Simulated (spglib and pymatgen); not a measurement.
A powder of Ti₆Al₁₆Ru₇ is cubic.

Simulated powder pattern, Ag Kα, λ = 0.560885 Å (kinematic, ideal powder, no thermal factors, no anomalous dispersion; the 18 strongest lines at most, above 1 %, up to 2θ = 30°):

| 2θ (°) | I/Imax (%) |
|---|---|
| 7.47 | 7.4 |
| 8.76 | 6.8 |
| 9.15 | 34 |
| 10.57 | 30 |
| 11.52 | 7.3 |
| 12.95 | 12 |
| 13.74 | 15 |
| 14.97 | 100 |
| 15.66 | 6.3 |
| 17.57 | 30 |
| 18.36 | 8.2 |
| 20.37 | 8.4 |
| 21.23 | 13 |
| 23.16 | 12 |
| 23.77 | 12 |
| 26.07 | 23 |
| 26.49 | 5.7 |
| 27.69 | 14 |

Question: What lattice and cell parameters give these lines?

Answer: Centring F, a = b = c = 12.1808 Å, α = β = γ = 90.00°. Lines: 7.47° (220), 8.76° (311), 9.15° (222), 10.57° (400), 11.52° (331), 12.95° (422), 13.74° (333)+(511), 14.97° (440), 15.66° (531), 17.57° (622), 18.36° (444), 20.37° (731)+(553), 21.23° (800), 23.16° (662), 23.77° (840), 26.07° (844), 26.49° (933)+(771), 27.69° (10 2 2)+(666). The structure behind the pattern has space group Fm-3m (No. 225); the lines alone need not fix it.

Structure: Materials Project mp-1193118, relaxed with DFT. Analysis: spglib and pymatgen, 0.01 Å.
